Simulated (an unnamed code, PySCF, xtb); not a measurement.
Parents of the type formyl-X, proton added and the species left after one step. Isolated molecules, 0 K electronic values unless said otherwise. One relaxed conformer stands for each flexible species; it need not be the lowest. The site is fixed along the series; a substituent can offer a better one. Strings in code marks are SMILES. Quantity: proton affinity at 298 K. Enthalpy corrections at 298 K come from GFN2-xTB frequencies (xtb). Level 1: PBE-D3(BJ)/def2-TZVP // TPSSh-D3(BJ)/def2-TZVP (PySCF). Level 2: frozen-core CCSD(T)/cc-pVTZ // TPSSh-D3(BJ)/def2-TZVP (unnamed code).

```
case                                                                      level 1 (kcal/mol)  level 2 (kcal/mol)
------------------------------------------------------------------------  ------------------  ------------------
X = formyl, proton added: `[H]/[O+]=C\C=O` (O–C–C–O torsion 180°)                      164.6               166.9
X = acetyl, proton added: `[H]/[O+]=C\C(C)=O` (O–C–C–O torsion 0°)                     180.9               181.5
X = methoxy, proton added: `[H]/[O+]=C\OC` (C–O–C–O torsion 0°)                        184.2               187.2
X = siloxy, proton added: `[H]/[O+]=C/O[SiH3]` (O–C–O–Si torsion 0°)                   188.4            withheld
X = isopropyl, proton added: `[H]/[O+]=C\C(C)C` (C–C–C–O torsion 119°)                 192.7               192.9
X = dimethylamino, proton added: `[H]/[O+]=C/N(C)C` (C–N–C–O torsion 0°)               210.7               215.7
```

Problem. Fit level 2 = a + b·x to the 5 complete rows by least squares, with x = level 1 in kcal/mol. Give a, b and the rms residual, and predict the withheld value.

Solution. Means of the 5 rows: x̄ = 186.62, ȳ = 188.84 kcal/mol. Σ(x − x̄)² = 1140.3 and Σ(x − x̄)(y − ȳ) = 1200.5, so b = 1.053 and a = ȳ − b·x̄ = -7.67 kcal/mol. The rms residual is 1.54 kcal/mol. At x = 188.4 the line gives 190.7 kcal/mol. The run for X = siloxy, proton added: `[H]/[O+]=C/O[SiH3]` (O–C–O–Si torsion 0°) gave 190.8 kcal/mol, so the line is off by 0.1 kcal/mol, within twice the rms residual.

Codes: unnamed code, PySCF, xtb.
